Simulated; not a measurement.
# Structural relaxation of random alloy of the MnP-type NiSi-NiGe line, x = 0.25 (64 atoms)

Wanted: the relaxed structure of random alloy of the MnP-type NiSi-NiGe line, x = 0.25 (64 atoms) and its electronic structure.

Program: an electronic-structure code. Level of theory: Kohn-Sham DFT, PBE, PAW (set soft_2), plane waves. Results are calculated unless marked as measured.

Report form: the programs' logs are mostly left out.

## Step 1: The structure

The cell holds 64 atoms: 32 Ni, 24 Si and 8 Ge. Its edges and angles: a = 10.495 Å, b = 6.755 Å, c = 11.370 Å, α = 90.0°, β = 90.0°, γ = 90.0°. It derives from SiNi (MnP-type NiSi-NiGe) and NiGe, repeated 2×2×2. MnP-type NiSi-NiGe: 64 atoms, 8 of 32 Si sites given to Ge at random, cell and internal coordinates interpolated linearly between the end members (Vegard's rule); not relaxed, displaced by a Gaussian of 0.02 Å. Lattice constants are starting values near those of PBE.

Before any run, some limits are plain. The host structure and its lattice constant were typed by rule, without a check against the phase diagram. The main run has no spin polarisation, so moments on Ni can't form in it, and no Hubbard term.

## Step 2: Single point at the start

The forces at the start show how far the geometry lies from a minimum of this functional.

input.yaml

```yaml
crystal:
  lattice:
    - [10.495, 0.0, 0.0]
    - [0.0, 6.755, 0.0]
    - [0.0, 0.0, 11.37]
  atoms:
    - { symbol: Ni, position: [0.007, 0.12319, 0.09282] }
    - { symbol: Ni, position: [0.24406, 0.37756, 0.3397] }
    - { symbol: Ni, position: [0.49943, 0.37275, 0.40681] }
    - { symbol: Ni, position: [0.25342, 0.12933, 0.15263] }
    - { symbol: Si, position: [0.08889, 0.12386, 0.29529] }
    - { symbol: Si, position: [0.1584, 0.37449, 0.04176] }
    - { symbol: Si, position: [0.41058, 0.37673, 0.20476] }
    - { symbol: Si, position: [0.34168, 0.12767, 0.45758] }
[... 52 atom lines left out ...]
    - { symbol: Ge, position: [0.58707, 0.62593, 0.79419] }
    - { symbol: Ge, position: [0.66296, 0.87467, 0.54221] }
    - { symbol: Si, position: [0.91157, 0.87571, 0.70719] }
    - { symbol: Si, position: [0.83936, 0.62844, 0.95735] }
kpoints:
  mp_grid: { grid: [2, 3, 2] }
hamiltonian:
  xc: pbe
scf:
  occupations: { method: fermi_dirac, width: 0.1 }
output:
  forces: true
```

Launch:

```bash
$ dft run input.yaml --threads 6 --pin off --max-ram 102400MiB --backend cuda --events-out ev --progress --plain --runs-dir out
```

It took 7 s on 1 × NVIDIA H100 80GB HBM3 with 6 threads of AMD EPYC 7R13 (Zen 3), shared host; peak memory 1.3 GiB.

That memory is the host's; the program planned up to 15.1 GiB on the GPU.

Numbers from this run:

- free energy: -236518.4141 eV
- free energy per atom: -3695.6002 eV/atom
- SCF cycles: 9
- r.m.s. force component: 0.3441 eV/Å
- longest force: 1.291 eV/Å
- Fermi energy: 14.66 eV

The r.m.s. force component of 0.34 eV/Å sets the starting point.

Length of the force by element:

| element | coordination | atoms | mean length of the force (eV/Å) | spread | least | most |
| --- | --- | --- | --- | --- | --- | --- |
| Ge | all | 8 | 0.419 | 0.181 | 0.146 | 0.691 |
| Ni | all | 32 | 0.653 | 0.289 | 0.171 | 1.29 |
| Si | all | 24 | 0.404 | 0.188 | 0.0745 | 0.729 |

## Step 3: Cell and atoms relaxed

The cell is relaxed with the atoms, since the starting lattice needn't suit this functional.

Edit input.yaml of step 2 so:

```diff
@@ -15 +15,5 @@
   forces: true
+relax:
+  f_tol: 0.04
+  max_steps: 150
+  cell: {}
```

It took 30 s on 1 × NVIDIA H100 80GB HBM3 with 6 threads; peak memory 1.5 GiB; 60 s of CPU time.

That memory is the host's; the program planned up to 15.5 GiB on the GPU.

The program notes that the band table was not solved further than the SCF left it.

The steps of the relaxation:

| step | energy less that of the first step (eV) | largest force component (eV/Å) | pressure (GPa) | volume (Å³) |
| --- | --- | --- | --- | --- |
| 1 | 0.0000 | 1.0040 | -0.01 | 806.06 |
| 2 | -0.6853 | 0.6147 | -0.20 | 806.49 |
| 3 | -1.0872 | 0.0732 | 0.19 | 805.13 |
| 4 | -1.0964 | 0.0193 | 0.08 | 805.88 |
| 5 | -1.0968 | 0.0068 | 0.02 | 806.05 |
| 6 | -1.0969 | 0.0018 | -0.02 | 806.31 |
| 7* | -1.0977 | 0.0018 | -0.02 | 806.31 |

Relaxation steps marked * repeat the geometry before them on a plane-wave basis chosen anew for their cell, so energy and pressure can jump there.

| cell as run | before | after | change |
| --- | --- | --- | --- |
| a (Å) | 10.495 | 10.612 | +1.1 % |
| b (Å) | 6.755 | 6.622 | -2.0 % |
| c (Å) | 11.370 | 11.475 | +0.9 % |
| α (°) | 90.00 | 89.99 | -0.0 % |
| volume (Å³/atom) | 12.59 | 12.60 | +0.0 % |

The atoms that moved most (Å, as changes of fractional coordinates times the final cell):

| atom | dx | dy | dz | length |
| --- | --- | --- | --- | --- |
| Ni26 | 0.128 | 0.067 | -0.037 | 0.149 |
| Ni1 | -0.046 | 0.122 | 0.030 | 0.134 |
| Si45 | 0.061 | -0.006 | -0.108 | 0.125 |
| Ni17 | -0.024 | -0.117 | 0.004 | 0.119 |
| Ni11 | 0.046 | -0.100 | 0.015 | 0.111 |
| Ni27 | 0.040 | 0.100 | 0.001 | 0.108 |
| Ni52 | -0.091 | -0.052 | -0.019 | 0.106 |
| Si39 | -0.033 | 0.031 | 0.092 | 0.102 |

The relaxation changed the energy by -17.2 meV/atom, and atoms moved by 0.073 Å r.m.s., 0.15 Å at most.

## Step 4: Structure statistics after relaxation

Density 6.45 g/cm³, 12.60 Å³ an atom.

g(r), total and by pair (bins of 0.2 Å):

| r (Å) | total | Ni-Ni | Ni-Si | Ni-Ge | Si-Si | Si-Ge | Ge-Ge |
| --- | --- | --- | --- | --- | --- | --- | --- |
| 2.20 | 0.57 | 0.00 | 1.53 | 0.00 | 0.00 | 0.00 | 0.00 |
| 2.40 | 4.70 | 0.00 | 9.25 | 9.83 | 0.00 | 0.00 | 0.00 |
| 2.60 | 0.90 | 1.85 | 0.00 | 0.39 | 2.65 | 0.23 | 0.00 |
| 2.80 | 1.15 | 3.44 | 0.00 | 0.00 | 0.00 | 2.92 | 1.30 |
| 3.00 | 0.05 | 0.21 | 0.00 | 0.00 | 0.00 | 0.00 | 0.00 |
| 3.20 | 0.53 | 0.60 | 0.00 | 0.00 | 1.66 | 1.11 | 2.87 |
| 3.40 | 1.66 | 0.99 | 0.00 | 0.00 | 5.70 | 5.46 | 6.21 |
| 3.60 | 0.41 | 0.10 | 0.76 | 0.77 | 0.00 | 0.00 | 0.00 |
| 3.80 | 0.61 | 0.38 | 0.39 | 0.33 | 1.12 | 1.79 | 0.00 |
| 4.00 | 1.75 | 0.92 | 3.11 | 2.69 | 0.07 | 0.00 | 0.00 |
| 4.20 | 1.62 | 4.69 | 0.80 | 1.24 | 0.00 | 0.00 | 0.00 |
| 4.40 | 0.54 | 1.95 | 0.06 | 0.25 | 0.00 | 0.00 | 0.00 |
| 4.60 | 0.84 | 0.00 | 0.42 | 0.30 | 2.69 | 2.62 | 1.38 |
| 4.80 | 1.18 | 0.00 | 2.23 | 2.31 | 0.00 | 0.45 | 0.45 |
| 5.00 | 0.51 | 0.00 | 1.08 | 0.81 | 0.00 | 0.00 | 0.00 |
| 5.20 | 0.96 | 0.32 | 1.49 | 1.96 | 0.32 | 0.24 | 0.72 |
| 5.40 | 0.86 | 0.98 | 0.49 | 0.21 | 1.68 | 1.48 | 2.07 |
| 5.60 | 1.60 | 0.59 | 1.80 | 1.79 | 2.52 | 2.09 | 0.94 |
| 5.80 | 0.87 | 0.98 | 0.15 | 0.22 | 1.87 | 2.53 | 2.72 |
| 6.00 | 0.69 | 1.10 | 0.48 | 0.36 | 0.72 | 0.82 | 0.55 |
| 6.20 | 1.04 | 1.83 | 0.49 | 0.52 | 1.29 | 1.39 | 1.02 |
| 6.40 | 1.15 | 1.68 | 1.46 | 1.31 | 0.03 | 0.08 | 0.00 |
| 6.60 | 1.79 | 2.86 | 1.43 | 1.64 | 1.37 | 1.22 | 1.82 |
| 6.80 | 0.76 | 0.23 | 1.05 | 0.99 | 0.71 | 0.71 | 1.07 |
| 7.00 | 0.57 | 0.42 | 0.82 | 0.73 | 0.34 | 0.17 | 0.00 |
| 7.20 | 0.85 | 0.73 | 0.98 | 1.06 | 0.69 | 0.55 | 1.17 |
| 7.40 | 1.05 | 0.12 | 1.18 | 1.12 | 1.83 | 1.53 | 2.03 |
| 7.60 | 0.79 | 0.86 | 0.85 | 0.85 | 0.50 | 0.72 | 0.69 |

## Step 5: Single point at the relaxed geometry

One more single point at the end of the walk gives the fuller output and checks the residual forces.

input.yaml

```yaml
crystal:
  lattice:
    - [10.61183, 0.00013, 0.00047]
    - [8.0e-05, 6.62165, 0.00065]
    - [0.00051, 0.0011, 11.4748]
  atoms:
    - { symbol: Ni, position: [0.00265, 0.14165, 0.0954] }
    - { symbol: Ni, position: [0.2475, 0.37486, 0.34472] }
    - { symbol: Ni, position: [0.49722, 0.37504, 0.40491] }
    - { symbol: Ni, position: [0.25606, 0.13344, 0.15818] }
    [... 54 atom lines left out ...]
    - { symbol: Ni, position: [0.98839, 0.87339, 0.90736] }
    - { symbol: Ni, position: [0.75734, 0.61642, 0.65421] }
    - { symbol: Ge, position: [0.59284, 0.62576, 0.79245] }
    - { symbol: Ge, position: [0.65731, 0.87413, 0.54133] }
    - { symbol: Si, position: [0.90543, 0.87502, 0.70686] }
    - { symbol: Si, position: [0.83806, 0.62374, 0.96169] }
kpoints:
  mp_grid: { grid: [2, 3, 2] }
hamiltonian:
  xc: pbe
scf:
  occupations: { method: fermi_dirac, width: 0.1 }
output:
  forces: true
  stress: true
  populations: true
  dos:
    method: { smearing: { sigma: 0.08 } }
    de: 0.05
    projected: { site_lists: { Ge: [Ge], Ni: [Ni], Si: [Si] } }
  eigenvalues: true
  write_density: true
  write_potential: true
  volumetric_format: npy
```

Wall time 7.8 s (1 × NVIDIA H100 80GB HBM3 with 6 threads); peak memory 2 GiB.

That memory is the host's; the program planned up to 17.6 GiB on the GPU.

The run gave:

```yaml
free_energy: -236519.5119 eV
free_energy_per_atom: -3695.6174 eV/atom
scf_cycles: 9
pressure: -0.01914 GPa
r_m_s_force_component: 0.00069 eV/Å
longest_force: 0.0023 eV/Å
fermi_energy: 14.71 eV
levels_partly_filled_by_over_2_per_cent: 53
spilling_of_the_projection: 0.00932
```

Density of states as counts of states in windows of 1 eV (from the Fermi level), total and the larger projections:

| from (eV) | to (eV) | total | Ni d | Si p | Ge p | Si s | Ni s |
| --- | --- | --- | --- | --- | --- | --- | --- |
| -18 | -14 | 0.0 | 0.0 | 0.0 | 0.0 | 0.0 | 0.0 |
| -14 | -13 | 0.1 | 0.0 | 0.0 | 0.0 | 0.0 | 0.0 |
| -13 | -12 | 4.0 | 0.0 | 0.3 | 0.1 | 1.2 | 1.6 |
| -12 | -11 | 8.9 | 0.1 | 1.4 | 0.5 | 2.9 | 2.3 |
| -11 | -10 | 9.6 | 0.3 | 1.8 | 0.6 | 3.7 | 1.4 |
| -10 | -9 | 10.5 | 0.6 | 2.2 | 0.7 | 3.6 | 1.4 |
| -9 | -8 | 18.2 | 1.9 | 2.7 | 1.0 | 7.7 | 2.1 |
| -8 | -7 | 12.7 | 2.2 | 1.3 | 0.4 | 7.0 | 0.6 |
| -7 | -6 | 10.1 | 2.1 | 4.6 | 1.3 | 0.6 | 1.2 |
| -6 | -5 | 27.4 | 8.4 | 10.8 | 3.4 | 1.8 | 2.2 |
| -5 | -4 | 33.8 | 17.2 | 9.6 | 2.9 | 1.3 | 1.9 |
| -4 | -3 | 102.1 | 78.4 | 13.9 | 4.7 | 1.0 | 1.7 |
| -3 | -2 | 116.0 | 101.3 | 7.7 | 3.0 | 0.6 | 0.8 |
| -2 | -1 | 73.4 | 60.8 | 6.6 | 2.3 | 1.1 | 0.8 |
| -1 | 0 | 21.1 | 12.7 | 4.3 | 1.4 | 1.1 | 0.4 |
| 0 | 1 | 24.6 | 9.9 | 7.7 | 2.6 | 1.9 | 0.8 |
| 1 | 2 | 23.7 | 7.2 | 8.2 | 2.6 | 2.5 | 1.2 |
| 2 | 3 | 24.8 | 5.3 | 9.9 | 3.3 | 2.1 | 2.0 |
| 3 | 4 | 26.1 | 3.7 | 10.6 | 3.6 | 1.8 | 3.5 |

Between -26 and -18 eV lie 80 more states.

The stored curve holds about 528 of the 784 electrons; the rest, give or take the few that broadening carries across the Fermi level, lie in deeper levels below its range.

The levels nearest the highest filled one (over half full), pooled over k-points and spins:

| level less the highest filled one (eV) | occupation |
| --- | --- |
| -0.0904 | 1.51 |
| -0.0617 | 1.40 |
| -0.017 | 1.20 |
| -0.0088 | 1.16 |
| -0.0021 | 1.12 |
| 0 | 1.11 |
| 0.0373 | 0.926 |
| 0.123 | 0.535 |
| 0.126 | 0.523 |
| 0.133 | 0.498 |
| 0.144 | 0.459 |
| 0.174 | 0.361 |

Electrostatic potential energy in the ac plane at fractional y = 0.124, with atoms of Ni and Si and Ge within 0.2 Å of it. With pseudopotentials it is smooth inside the atoms' cores, unlike the true potential.

Ten even steps from '_' (-52 eV) to '@' (17 eV), each cell a mean:
```
@@@@@@@@@@@@@@%%++..__..++%%@@@@@@@@@@@@@@@@%%++..__..++%%@@
@@@@@@@@@@@@@@@@**--..--**@@@@@@@@@@@@@@@@@@@@**--..--**@@@@
@@@@%%%%@@@@@@@@@@%%##%%@@@@@@@@@@@@@@@@@@@@@@@@%%##%%@@@@@@
%%**++++**%%@@@@@@@@@@@@@@@@@@@@##++++##@@@@@@@@@@@@@@@@@@@@
##==----==##@@@@@@@@@@@@@@@@@@%%==..__--##@@@@@@@@@@@@@@@@@@
##++----++##@@@@@@@@@@@@@@@@@@%%==....--##@@@@@@@@@@@@@@@@@@
@@##****##%%%%****%%@@@@@@@@@@@@##****##%%##****%%@@@@@@@@@@
%%%%@@@@@@%%--____--%%@@@@@@%%%%%%@@@@@@##--____--%%@@@@@@%%
::++%%@@@@%%--____--%%@@@@##--::==##@@@@##--____--%%@@@@**--
__..**@@@@@@##++==##@@@@%%==____..**@@@@@@##++++##@@@@%%==__
..==%%@@@@@@@@@@%%%%%%%%%%**::..==##@@@@@@@@@@@@%%%%@@%%**::
##%%@@@@@@@@@@@@%%++==++##%%%%%%%%@@@@@@@@@@@@%%++==++##%%%%
@@@@@@@@@@@@@@%%++..__..++%%@@@@@@@@@@@@@@@@%%++..__..++%%@@
@@@@@@@@@@@@@@@@**::..::**@@@@@@@@@@@@@@@@@@%%**::..::**@@@@
@@@@@@%%@@@@@@@@%%##**##%%@@@@@@@@@@@@@@@@@@@@%%##**##%%@@@@
%%##====**%%@@@@@@@@@@@@@@@@@@%%**====##@@@@@@@@@@@@@@@@@@@@
##--____--##@@@@@@@@@@@@@@@@@@##--____--%%@@@@@@@@@@@@@@@@@@
%%==....==%%@@@@@@@@@@@@@@@@@@##==....==%%@@@@@@@@@@@@@@@@@@
@@%%****##%%##++++##@@@@@@@@@@@@##****%%%%##++**%%@@@@@@@@@@
%%%%@@@@@@##--____--%%@@@@@@%%##%%@@@@@@##::____==%%@@@@@@%%
::==##@@@@##--____--%%@@@@**--..--##@@@@##::____==%%@@@@##--
__..**@@@@@@##++++##@@@@%%==____..**@@@@@@**++++##@@@@%%==__
::==##@@@@@@@@@@@@%%%%%%%%**--::==##@@@@@@@@@@%%%%%%%%%%**--
%%%%@@@@@@@@@@@@##==--==##%%%%%%%%@@@@@@@@@@@@##==--==##%%%%
```
Columns run along a (10.6 Å; values clipped at the 3rd and 97th percentile), rows up along c (11.5 Å). Atoms in or near the plane, at fractional coordinates: Ni at (0.00, 0.10), Ni at (0.26, 0.16), Si at (0.09, 0.29), Si at (0.34, 0.46), Ni at (0.00, 0.59), Ni at (0.26, 0.65), Ge at (0.09, 0.79), Si at (0.34, 0.96), Ni at (0.50, 0.10), Ni at (0.75, 0.16), Si at (0.59, 0.29), Si at (0.84, 0.46), Ni at (0.50, 0.59), Ni at (0.76, 0.66) and more.

Valence density in the ac plane at fractional y = 0.124, with atoms of Ni and Si and Ge within 0.2 Å of it. It is the smooth field of the valence electrons, not physical close to the nuclei.

Ten steps, logarithmic in the rise over the least value, from '_' (0 e/Å³) to '@' (43 e/Å³), each cell a mean:
```
________________________....__________________________....__
________________..______..____________________..______..____
__________________..____________________________..__________
..::----::______________________....________________________
..++%%%%==..____________________________..__________________
..==####==..__________________________......________________
....::::......----..__________............::----..__________
......____..++%%%%++..______............::++%%%%++..____....
**==..____..++%%@@++..__..::++**==::____..++%%%%++..__..--++
@@##::____..::====::..__..==%%@@##--..__..::====::..__..++%%
##++..________............--**##++::________............--**
::..____________..................____________..............
________________________....__________________________....__
________________..______..____________________..______..____
__________________..____________________________..__________
__..____________________________..__________________________
__________..____________________________..__________________
________......________________..______......________________
............::----::__________............::----..__________
......__..::++%%%%++..____....::........::**%%%%==..______..
**==::____..++%%%%++..__..::**##++::____::**@@%%==..__..::++
@@##--..__..::----::..__..==%%@@##--..__..::==--::____..==%%
**==::________............::++**++::________............::++
....____________....__............____________....__........
```
Columns run along a (10.6 Å), rows up along c (11.5 Å). Atoms in or near the plane, at fractional coordinates: Ni at (0.00, 0.10), Ni at (0.26, 0.16), Si at (0.09, 0.29), Si at (0.34, 0.46), Ni at (0.00, 0.59), Ni at (0.26, 0.65), Ge at (0.09, 0.79), Si at (0.34, 0.96), Ni at (0.50, 0.10), Ni at (0.75, 0.16), Si at (0.59, 0.29), Si at (0.84, 0.46), Ni at (0.50, 0.59), Ni at (0.76, 0.66) and more.

Within 0.4 eV of the Fermi level the largest share is Ni d (52 % of the projected weight).

A closer look about Ge32, one of the 8 Ge atoms: 10 atoms, nearest first, numbered in the order of the input, with positions taken from that point.

| atom | x | y | z | distance (Å) |
| --- | --- | --- | --- | --- |
| Ge32 | 0.00 | 0.00 | 0.00 | 0.00 |
| Ni49 | 1.70 | 0.01 | 1.60 | 2.33 |
| Ni10 | -1.02 | -1.71 | -1.30 | 2.38 |
| Ni26 | -0.98 | 1.71 | -1.34 | 2.39 |
| Ni11 | 1.62 | -1.77 | -0.60 | 2.47 |
| Ni27 | 1.63 | 1.77 | -0.60 | 2.48 |
| Ni20 | -0.98 | -0.06 | 2.31 | 2.51 |
| Si6 | -1.97 | -1.66 | 0.92 | 2.74 |
| Ge22 | -2.03 | 1.66 | 0.96 | 2.79 |
| Ge61 | 2.61 | 0.00 | -1.91 | 3.23 |

## Step 6: Functional PBEsol

PBEsol restores the gradient expansion of exchange for slowly varying densities and usually gives shorter bonds in solids than PBE.

This step: Kohn-Sham DFT, PBEsol, PAW (set soft_2), plane waves.

Edit input.yaml of step 5 so:

```diff
@@ -10,3 +10,3 @@
 hamiltonian:
-  xc: pbe
+  xc: pbesol
 scf:
@@ -22,4 +22 @@
   eigenvalues: true
-  write_density: true
-  write_potential: true
-  volumetric_format: npy
```

Run time: 11 s. Hardware: 1 × NVIDIA H100 80GB HBM3 with 6 threads; peak memory 2 GiB; 17 s of CPU time.

That memory is the host's; the program planned up to 17.6 GiB on the GPU.

Geometry and reference: those of the single point at the relaxed geometry.

Forces differ from those of the single point at the relaxed geometry by 30 meV/Å r.m.s.; the pressure by -6.2 GPa.

## Step 7: Summary of results

| Quantity | Value |
| --- | --- |
| energy change in the relaxation | -17.15 meV/atom |
| r.m.s. displacement | 0.073 Å |
| largest displacement | 0.149 Å |
| free energy per atom | -3695.6174 eV/atom |
| density | 6.453 g/cm³ |
| pressure | -0.01914 GPa |
| r.m.s. force component | 0.00069 eV/Å |
| wall time of the 4 DFT runs | 55 s |

**Reading.** Relaxation lowers the energy by 17.2 meV/atom and moves atoms by 0.073 Å r.m.s.; the r.m.s. force component goes from 0.34 to 6.9e-4 eV/Å. Displacements are taken in the final cell, so they leave out its strain. The cell grew by 0.0 % in volume. First to last step the energy falls by 1.098 eV, across changes of basis; the largest move, 0.15 Å, is that of Ni26. 53 levels are partly filled, by over 2 % (on the run's k-points): no clear gap opens at this level.

[Logs are printed without paths, hosts, clocks, repeated set-up lines and the standing remarks that a program may print on its own settings, such as how far it seeks lower states.]

[Hosts, paths, dates, database ids (printed as entryN), source tags and the programs' standing remarks are cut or masked in the printed files.]
